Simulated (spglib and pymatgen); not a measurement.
Space group I4/mmm (No. 139); a = b = 3.929 Å, c = 10.075 Å, α = β = γ = 90.00°

```json
[
 {"atom": "Tb", "site": "2a", "symmetry": "4/mmm", "x": "0.0000", "y": "0.0000", "z": "0.0000"},
 {"atom": "Co", "site": "4d", "symmetry": "-4m2", "x": "0.0000", "y": "0.5000", "z": "0.2500"},
 {"atom": "Ge", "site": "4e", "symmetry": "4mm", "x": "0.0000", "y": "0.0000", "z": "0.3713"}
]
```

Problem. List all atoms of the conventional cell.

Solution. 10 atoms, in fractional coordinates:

```tsv
atom	x	y	z
Tb	0.0000	0.0000	0.0000
Tb	0.5000	0.5000	0.5000
Co	0.0000	0.5000	0.2500
Co	0.0000	0.5000	0.7500
Co	0.5000	0.0000	0.2500
Co	0.5000	0.0000	0.7500
Ge	0.0000	0.0000	0.3713
Ge	0.0000	0.0000	0.6287
Ge	0.5000	0.5000	0.1287
Ge	0.5000	0.5000	0.8713
```

Structure: Materials Project mp-3709, relaxed with DFT. Analysis: spglib and pymatgen, 0.01 Å.
